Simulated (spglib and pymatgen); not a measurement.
# Ti₂VSe₄: a form to analyse

Space group C2/m (No. 12); a = 13.572 Å, b = 3.632 Å, c = 6.394 Å, α = 90.00°, β = 116.97°, γ = 90.00°

```tsv
atom	site	symmetry	x	y	z
Ti	4i	m	0.2543	0.0000	0.2908
V	2a	2/m	0.0000	0.0000	0.0000
Se	4i	m	0.1145	0.0000	0.4519
Se	4i	m	0.3656	0.0000	0.0261
```

Task: Compute the powder pattern for neutron radiation (λ = 1.5401 Å).

Result: Simulated powder pattern, neutron, λ = 1.5401 Å (kinematic, ideal powder, no thermal factors, coherent scattering alone; the 30 strongest lines at most, above 1 %, up to 2θ = 90°):

```csv
2θ (°),d (Å),I/Imax (%),hkl
27.88,3.196,25,(-2 0 2)
28.23,3.158,66,(-1 1 1)
29.51,3.024,77,(400)
31.36,2.849,54,(002)
31.81,2.810,40,(111)
31.89,2.803,23,(-4 0 2)
32.07,2.788,100,(-3 1 1)
49.54,1.838,28,(-3 1 3)
50.19,1.816,12,(020)
53.64,1.707,36,(511)
54.15,1.692,12,(-7 1 1)
54.21,1.690,20,(-8 0 2)
58.23,1.583,41,(113)
58.38,1.579,14,(-2 2 2)
59.21,1.559,43,(-7 1 3)
59.30,1.557,46,(420)
60.10,1.538,13,(-6 0 4)
60.38,1.531,35,(022)
60.70,1.524,15,(-4 2 2)
69.06,1.359,13,(-9 1 1)
76.99,1.237,24,(-8 2 2)
79.86,1.200,12,(-4 2 4)
80.70,1.189,12,(-1 3 1)
80.89,1.187,21,(-3 1 5)
81.46,1.180,13,(-2 2 4)+(712)
81.60,1.179,15,(-7 1 5)
81.68,1.178,11,(513)
82.02,1.173,17,(-6 2 4)
82.64,1.166,22,(-3 3 1)
86.30,1.126,15,(-11 1 1)
```

Coordinates from mp-1025203 of the Materials Project (computed, not measured). By spglib and pymatgen, symprec 0.01 Å.
